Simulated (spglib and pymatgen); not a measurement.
# Mn$_{3}$O$_{4}$: a form to analyse

Space group Pbcm (No. 57); a = 3.070 Å, b = 9.953 Å, c = 9.725 Å, α = β = γ = 90.00°

```json
[
 {"atom": "Mn", "site": "4d", "symmetry": "..m", "x": "0.7046", "y": "0.1433", "z": "0.2500"},
 {"atom": "Mn", "site": "8e", "symmetry": "1", "x": "0.2151", "y": "0.3858", "z": "0.0700"},
 {"atom": "O", "site": "4c", "symmetry": "2..", "x": "0.6347", "y": "0.2500", "z": "0.0000"},
 {"atom": "O", "site": "4d", "symmetry": "..m", "x": "0.2049", "y": "0.2986", "z": "0.2500"},
 {"atom": "O", "site": "8e", "symmetry": "1", "x": "0.2073", "y": "0.0292", "z": "0.1118"}
]
```

Primitive lattice vectors (Å):
```
3.0699  0.0000  0.0000
0.0000  9.9532  0.0000
0.0000  0.0000  9.7251
```

### Question
Give the reciprocal lattice vectors (with 2π) and the volume of the Brillouin zone.

### Answer
rows in 1/Å:
```
2.0467  0.0000  0.0000
0.0000  0.6313  0.0000
0.0000  0.0000  0.6461
```

Zone volume 0.8348 Å⁻³.

### Question
Reduce the Γ-centred 11×4×4 Monkhorst–Pack mesh by symmetry and time reversal: how many points are left?

### Answer
54 of 176.

Coordinates from mp-20141 of the Materials Project (computed, not measured). (spglib and pymatgen; tolerance 0.01 Å.)
